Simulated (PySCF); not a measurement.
Gas-phase reaction: 2 ZrOCl2 + 4 ClO = 2 ZrCl4 + 3 O2

Energies from PySCF (xtb for GFN2), thermal terms from the rigid-rotor harmonic-oscillator model, ideal gas at 1 bar. † marks an energy on the PBE0/def2-TZVP geometry and frequencies; other levels use their own. Open shells (unrestricted): ClO (multiplicity 2, electronic degeneracy 4), O2 (multiplicity 3); the rest are closed-shell singlets. GFN2 has no spin-polarisation term. Spin-orbit splitting is ignored; it lowers the true energy and changes the entropy of ClO. B3LYP is the form with VWN-RPA correlation. Zr: scalar-relativistic def2 core potential, no spin-orbit coupling. ZrOCl2: computed as isolated molecules; such fragments, hydroxides, amides, oligomers or adducts are transient or little studied in the gas. The harmonic model lacks anharmonicity and excited electronic states, which grow with temperature; levels with a mode under 35 cm⁻¹ are left out. Soft modes under 120 cm⁻¹ make the harmonic entropy rough for ZrOCl2, ZrCl4.

| level | ΔE electronic, kJ | ΔH°(298 K), kJ | ΔS°(298 K), J/K | ΔG°(2000 K), kJ |
|---|---|---|---|---|
| B3LYP/def2-TZVP† | -931 | -920 | -237 | -468 |
| BLYP/def2-TZVP† | -874 | -863 | -237 | -411 |
| GFN2-xTB | -619 | -608 | -199 | -232 |
| M06-2X/def2-TZVP† | -1001 | -990 | -237 | -538 |
| PBE/def2-SVP | -1084 | -1074 | -233 | -629 |
| PBE/def2-TZVP† | -912 | -901 | -237 | -449 |
| PBE0/def2-SVP† | -1145 | -1134 | -237 | -682 |
| r2SCAN/def2-TZVP† | -994 | -982 | -237 | -531 |
| LDA/def2-TZVP† | -960 | -949 | -237 | -497 |
| ωB97X-V/def2-TZVP† | -991 | -980 | -237 | -528 |
ΔH° is lowest at PBE0/def2-SVP† and highest at GFN2-xTB. No reference value is set beside these.
